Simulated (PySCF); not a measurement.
Gas-phase reaction: 2 C2H5F + CH2FCF3 ⇌ 6 CH2F

Method: PySCF energies plus ideal-gas RRHO corrections (1 bar). † marks an energy on the PBE0/def2-TZVP geometry and frequencies; other levels use their own. 6-31G* has spherical d functions here. Open shells (unrestricted): CH2F (multiplicity 2); the rest are closed-shell singlets. CH2F: computed as isolated molecules; such fragments, hydroxides, amides, oligomers or adducts are transient or little studied in the gas.

HF/6-31G* gives ΔH°(298 K) = 984 kJ.

**Question.** What do BLYP/def2-TZVP†, PBE/def2-TZVP†, PBE0/def2-SVP† give?

**Answer.** BLYP/def2-TZVP†: 1129 kJ; PBE/def2-TZVP†: 1213 kJ; PBE0/def2-SVP†: 1269 kJ. For scale, ΔH°(298 K) is 984 kJ at this level, 1276 kJ at ωB97M-V/def2-TZVP†, and runs from 917 to 1486 kJ over the 20 levels computed († marks an energy on the PBE0/def2-TZVP geometry).
